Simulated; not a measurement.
Troubleshooting the program: a failed run on CsMgBr₃ (Pnma, 20 atoms in the cell). The aim is a self-consistent single point with DFT, PBEsol, plane waves, default PAW files made with PBE.

Cell that was meant: a = 7.7032 Å, b = 10.8692 Å, c = 7.6775 Å, α = 90.00°, β = 90.00°, γ = 90.00°.

Part of the input:

```yaml
# CsMgBr3
crystal:
  lattice:
    - [4.07636500, 0.00000000, 0.00000000]
    - [0.00000000, 5.75174600, 0.00000000]
    - [0.00000000, 0.00000000, 4.06275800]
  atoms:
    - { symbol: Cs, position: [0.48770000, 0.25000000, 0.99160000] }
    - { symbol: Cs, position: [0.98770000, 0.25000000, 0.50840000] }
```

Output (repeated stretches shortened):

```
SCF iter   1: F=—  HF=-62244.420475 eV  |F-HF|=—  |Δ(HF+E_count)|=         —  Δρ=1.06e0  dr2=1.58e3  ethr=1.77e-3  ⟨swp⟩=36.6  Hψ=13603  notcnv=0  defer=53
all-band conjugate gradients solve this SCF's bands
preconditioner: auto → Kerker (q_TF=auto, 2.975 Å⁻¹)
SCF iter   2: F=—  HF=-61974.020164 eV  |F-HF|=—  |Δ(HF+E_count)|=    2.70e2  Δρ=1.71e-1  dr2=1.51e1  ethr=1.77e-3  ⟨swp⟩=15.8  Hψ=5441  notcnv=0  defer=126
   [... lines left out ...]
SCF iter   8: F=—  HF=-61948.979694 eV  |F-HF|=—  |Δ(HF+E_count)|=   6.89e-5  Δρ=1.66e-4  dr2=3.47e-5  ethr=1.25e-7  ⟨swp⟩=5.0  Hψ=1791  notcnv=0  defer=86
SCF iter   9: F=—  HF=-61948.979662 eV  |F-HF|=—  |Δ(HF+E_count)|=   3.17e-5  Δρ=4.09e-5  dr2=2.27e-6  ethr=2.17e-8  ⟨swp⟩=5.6  Hψ=1888  notcnv=0  defer=86
SCF iter  10: F=-61948.979661 eV  HF=-61948.979661 eV  |F-HF|=1.11e-9  |Δ(HF+E_count)|=   8.89e-7  Δρ=2.02e-6  dr2=1.67e-9  ethr=6.25e-11  ⟨swp⟩=53.5  Hψ=12715  notcnv=0
Error: refused after 10 iterations: one_centre_occupation = 5.09e0 (threshold 2.00e0); read on the Mg atom at site 6 (counted from 0), in its partial waves of l = 2. The loop had accepted its state. The figure is how many electrons the atom's PAW partial-wave expansion lays in one spin orbital inside its sphere. Of a state that the partial waves describe, at an atom whose sphere does not reach far into another's, it is at most what a level can hold: about one, and more with the corrected tetrahedra; the threshold leaves room over one. Most likely the run has filled a ghost state, a level that the dataset's projectors bind and the atom lacks (a dataset that is sound under one [...]
```

Problem. Find the mistake and give the fix.

Solution. The fault is this: lattice multiplied by the bohr radius once too often. 1 bohr is 0.529 Å, so a mix-up scales every length by 1.89 or 0.529 and the volume by 6.75 or 0.148. To fix it, give the lengths in the unit that the key or card expects. The run ended without a result after 10 iterations.

The sound input it was made from differs as follows (other fixes are possible):
```diff
-    - [4.07636500, 0.00000000, 0.00000000]
-    - [0.00000000, 5.75174600, 0.00000000]
-    - [0.00000000, 0.00000000, 4.06275800]
+    - [7.70321300, 0.00000000, 0.00000000]
+    - [0.00000000, 10.86922400, 0.00000000]
+    - [0.00000000, 0.00000000, 7.67749900]
```

With that input, the run converged in 7 iterations: free energy E − TS (on the zero of these files) -62860.6219 eV; top of the valence band (on the code's own zero) 2.63 eV; gap on the k-point mesh 2.84 eV; pressure -0.97 GPa; largest force (vector length) 0.535 eV/Å (DFT, PBEsol, plane waves, default PAW files made with PBE).

On the sound input: the starting cell was generated: these elements placed on a structure prototype, without a prior relaxation; it need not be a known phase or ordering of this composition. The program's pressure includes its estimate of the finite-basis (Pulay) stress.
